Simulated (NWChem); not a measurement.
# C₂H₈BNO; SMILES CNBOC

```xyz
13

B      0.8017     0.0296     0.0000
H      1.9430    -0.3739     0.0000
N     -0.2625    -0.8888     0.0000
C     -0.1329    -2.3227     0.0000
H     -1.2203    -0.5573     0.0000
H     -0.5929    -2.7862    -0.8905
H     -0.5929    -2.7862     0.8905
H      0.9323    -2.5920     0.0000
O      0.6270     1.3854     0.0000
C     -0.6417     1.9675     0.0000
H     -1.2283     1.6878     0.8954
H     -0.5303     3.0619     0.0000
H     -1.2283     1.6878    -0.8954
```
Atoms are numbered in this order, from 1.

All runs: NWChem. Pople sets run with spherical d functions. The geometry was optimised at PBE0/def2-SVP. Not confirmed as a minimum by frequencies. Static field.

| level | isotropic polarisability (bohr³) | anisotropy (bohr³) |
|---|---|---|
| PBE/6-31+G* | 52.0 | 20.6 |
| B3LYP/6-31+G* | 49.9 | 18.6 |
| LC-BLYP (range parameter 0.33 per bohr)/6-31+G* | 49.6 | 17.7 |
| Hartree-Fock/6-31+G* | 44.8 | 14.0 |
